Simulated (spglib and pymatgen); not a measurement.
# Cs₂Sn(AuS₂)₂: one structure

Cs₂Sn(AuS₂)₂: orthorhombic, a = 6.2618 Å, b = 14.8754 Å, c = 25.6867 Å, α = 90.00°, β = 90.00°, γ = 90.00°.

Give the spacings of the planes (-1 2 3) and (322) and the angle between them.

d(-1 2 3) = 4.180 Å, d(322) = 1.985 Å, angle between normals 114.2°; both lie in the zone [-2 11 -8].

Compute d for (2 -1 2) and (133) and their interplanar angle.

d(2 -1 2) = 2.980 Å, d(133) = 3.540 Å, angle between normals 60.6°; both lie in the zone [-9 -4 7].

Compute d for (1 2 -1) and (3 -2 -1) and their interplanar angle.

d(1 2 -1) = 4.709 Å, d(3 -2 -1) = 2.004 Å, angle between normals 55.6°; both lie in the zone [-2 -1 -4].

Coordinates from mp-561641 of the Materials Project (computed, not measured). By spglib and pymatgen, symprec 0.01 Å.
